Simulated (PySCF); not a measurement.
Gas-phase reaction: B₂H₆ + 2 Cl₂ = 2 BHCl₂ + 2 H₂

Method: PySCF energies (xtb for GFN2) plus ideal-gas RRHO corrections (1 bar). † marks an energy on the PBE0/def2-TZVP geometry and frequencies; other levels use their own. CCSD(T) freezes the core. 6-31G* has spherical d functions here. All species are closed-shell singlets. B3LYP is the form with VWN-RPA correlation. CCSD(T) isn't extrapolated to the basis-set limit.

```json
[
 {"level": "B3LYP/6-31G*", "ΔH°(298 K), kJ": "(withheld)"},
 {"level": "CCSD(T)/def2-SVP†", "ΔH°(298 K), kJ": "(withheld)"},
 {"level": "GFN2-xTB", "ΔH°(298 K), kJ": "-316"},
 {"level": "HF/6-31G*", "ΔH°(298 K), kJ": "-638"},
 {"level": "PBE/def2-SVP", "ΔH°(298 K), kJ": "-560"},
 {"level": "PBE0/def2-TZVP", "ΔH°(298 K), kJ": "(withheld)"},
 {"level": "LDA/def2-TZVP†", "ΔH°(298 K), kJ": "(withheld)"},
 {"level": "ωB97X-V/def2-TZVP†", "ΔH°(298 K), kJ": "-534"}
]
```

Question: Complete the blanks.

Answer: 
- B3LYP/6-31G*, ΔH°(298 K), kJ: -567
- CCSD(T)/def2-SVP†, ΔH°(298 K), kJ: -620
- PBE0/def2-TZVP, ΔH°(298 K), kJ: -519
- LDA/def2-TZVP†, ΔH°(298 K), kJ: -481
